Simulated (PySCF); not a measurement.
Cl₂GeH, SMILES [Cl][GeH][Cl] (connectivity only; charge and spin as stated), charge +1, multiplicity 1. Geometry: r2SCAN-D4/def2-TZVP. The spin state was assumed, not searched. The isomer is the one that the SMILES or the coordinates give; other isomers of the formula were not compared.

Level of theory: r2SCAN-D4/def2-TZVP in PySCF.

Harmonic wavenumbers (cm⁻¹): 157, 452, 485, 543, 680, 2211. Rotational constants (GHz): 11.43, 2.321, 1.929; symmetry number 2.

Task: Work out the zero-point energy and the ideal-gas rigid-rotor harmonic-oscillator thermochemistry at 298.15 K and 1 atm.

Result: ZPE = ½ Σ hcν = ½ × 4529 cm⁻¹ = 6.47 kcal/mol. H − E(el) = 9.75 kcal/mol. Entropy in cal/(mol K): translation 40.82, rotation 24.87, vibration 4.96, total 70.64. G − E(el) = -11.31 kcal/mol. Cp = 14.51 cal/(mol K).
